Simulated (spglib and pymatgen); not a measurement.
The cell below is in an arbitrary setting: basis, origin, orientation and order of atoms are not standard.

```
LuTe
1.0
    1.86514    -0.03375     3.82140
   -1.63902    -4.21007    -3.96925
    3.51702     2.29457     0.66971
Lu Te
1 1
Direct
  0.19565   0.22632   0.88282
  0.19565   0.72632   0.88282
```

Question: Find the space group, the conventional cell and the occupied Wyckoff positions.

Answer: Cubic, point group m-3m, Pearson symbol cF8, rock salt structure; the primitive cell holds 2 atoms. Sites, in one of the equivalent choices of origin:

Space group Fm-3m (No. 225); a = 6.014 Å, b = 6.014 Å, c = 6.014 Å, α = 90.00°, β = 90.00°, γ = 90.00°

```json
[
 {"atom": "Lu", "site": "4a", "symmetry": "m-3m", "x": "0.0000", "y": "0.0000", "z": "0.0000"},
 {"atom": "Te", "site": "4b", "symmetry": "m-3m", "x": "0.5000", "y": "0.5000", "z": "0.5000"}
]
```

Structure: Materials Project mp-1254, relaxed with DFT. Analysis: spglib and pymatgen, 0.01 Å.
